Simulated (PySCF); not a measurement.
Gas-phase reaction: 3 BH₂Cl + B = BCl₃ + 3 BH₂

Computed with PySCF and rigid-rotor harmonic-oscillator thermochemistry at 1 bar. S°(298 K) at PBE0/def2-TZVP differs from the NASA 1993 table for BH₂ (+14 J/mol/K); whether the harmonic model or the table's entry is off was not settled. † marks an energy on the PBE0/def2-TZVP geometry and frequencies; other levels use their own. CCSD(T) freezes the core. 6-31G* has spherical d functions here. Open shells (unrestricted): B (multiplicity 2, electronic degeneracy 6), BH₂ (multiplicity 2); the rest are closed-shell singlets. Spin-orbit splitting is ignored; it lowers the true energy and changes the entropy of B. B3LYP is the form with VWN-RPA correlation. BH₂Cl: computed as isolated molecules; such fragments, hydroxides, amides, oligomers or adducts are transient or little studied in the gas. CCSD(T) isn't extrapolated to the basis-set limit; its ΔH°(298 K) is 228.1 kJ in def2-SVP and 237.5 kJ in def2-TZVPP. The harmonic model lacks anharmonicity and excited electronic states, which grow with temperature; levels with a mode under 35 cm⁻¹ are left out.

ΔH° and ΔS° at 298 K: B3LYP/6-31G* 226 kJ, 15 J/K; B3LYP/def2-TZVP† 215 kJ, 15 J/K; BLYP/def2-TZVP† 216 kJ, 15 J/K; CCSD(T)/def2-SVP† 228 kJ, 15 J/K; CCSD(T)/def2-TZVPP† 237 kJ, 15 J/K; M06-2X/def2-TZVP† 212 kJ, 15 J/K.

Question: With the heat capacities included, give log10 K (1 bar) at 500, 800, 1400, 1600, 2500 K from B3LYP/6-31G*, B3LYP/def2-TZVP†, BLYP/def2-TZVP†, CCSD(T)/def2-SVP†, CCSD(T)/def2-TZVPP†, M06-2X/def2-TZVP†.

Answer: 
```
T (K)  B3LYP/6-31G*  B3LYP/def2-TZVP†  BLYP/def2-TZVP†  CCSD(T)/def2-SVP†  CCSD(T)/def2-TZVPP†  M06-2X/def2-TZVP†
-----  ------------  ----------------  ---------------  -----------------  -------------------  -----------------
500           -22.7             -21.6            -21.6              -22.9                -23.9              -21.2
800           -13.6             -12.9            -13.0              -13.8                -14.4              -12.7
1400           -7.2              -6.8             -6.8               -7.3                 -7.6               -6.7
1600           -6.1              -5.8             -5.8               -6.2                 -6.5               -5.7
2500           -3.5              -3.3             -3.3               -3.6                 -3.8               -3.3
```
